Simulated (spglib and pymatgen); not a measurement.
```yaml
crystal:
  lattice:
    - [4.99384, 0.00000, 0.00000]
    - [-2.49692, 4.32479, 0.00000]
    - [0.00000, 0.00000, 15.84163]
  atoms:
    - { symbol: Lu, position: [0.66667, 0.33333, 0.45616] }
    - { symbol: Lu, position: [0.33333, 0.66667, 0.54384] }
    - { symbol: Lu, position: [0.33333, 0.66667, 0.95616] }
    - { symbol: Lu, position: [0.66667, 0.33333, 0.04384] }
    - { symbol: Lu, position: [0.66667, 0.33333, 0.25000] }
    - { symbol: Lu, position: [0.33333, 0.66667, 0.75000] }
    - { symbol: Al, position: [0.00000, 0.00000, 0.00000] }
    - { symbol: Al, position: [0.00000, 0.00000, 0.50000] }
    - { symbol: Ni, position: [0.83075, 0.66150, 0.87508] }
    - { symbol: Ni, position: [0.16925, 0.33850, 0.12492] }
    - { symbol: Ni, position: [0.16925, 0.83075, 0.37508] }
    - { symbol: Ni, position: [0.83075, 0.16925, 0.62492] }
    - { symbol: Ni, position: [0.33850, 0.16925, 0.87508] }
    - { symbol: Ni, position: [0.66150, 0.83075, 0.12492] }
    - { symbol: Ni, position: [0.16925, 0.33850, 0.37508] }
    - { symbol: Ni, position: [0.83075, 0.66150, 0.62492] }
    - { symbol: Ni, position: [0.83075, 0.16925, 0.87508] }
    - { symbol: Ni, position: [0.16925, 0.83075, 0.12492] }
    - { symbol: Ni, position: [0.66150, 0.83075, 0.37508] }
    - { symbol: Ni, position: [0.33850, 0.16925, 0.62492] }
    - { symbol: Ni, position: [0.66667, 0.33333, 0.75000] }
    - { symbol: Ni, position: [0.33333, 0.66667, 0.25000] }
    - { symbol: Ni, position: [0.00000, 0.00000, 0.75000] }
    - { symbol: Ni, position: [0.00000, 0.00000, 0.25000] }
```

Question: Compute the reciprocal basis b1, b2, b3 (a_i·b_j = 2π δ_ij).

Answer: rows in 1/Å:
```
1.2582  0.7264  0.0000
0.0000  1.4528  0.0000
0.0000  0.0000  0.3966
```

Zone volume 0.7250 Å⁻³.

Question: Reduce the Γ-centred 5×5×2 Monkhorst–Pack mesh by symmetry and time reversal: how many points are left?

Answer: 10 of 50.

Coordinates from mp-1191769 of the Materials Project (computed, not measured). (spglib and pymatgen; tolerance 0.01 Å.)
